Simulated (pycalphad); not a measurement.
CALPHAD calculation (pycalphad, COST 507 light-alloy database (1999)), 1 atm. These are 1990s assessments: newer ones move some temperatures and phases. Amounts are mole fractions of atoms. Kinetics are ignored, which matters at the lower temperatures.

Problem. Give the equilibrium state of Ti-6.84Nb (at.%) at 377 °C.

Solution. hcp, fraction 0.934, with 0.61 Nb at.%; bcc, fraction 0.066, with 95.4 Nb at.%.
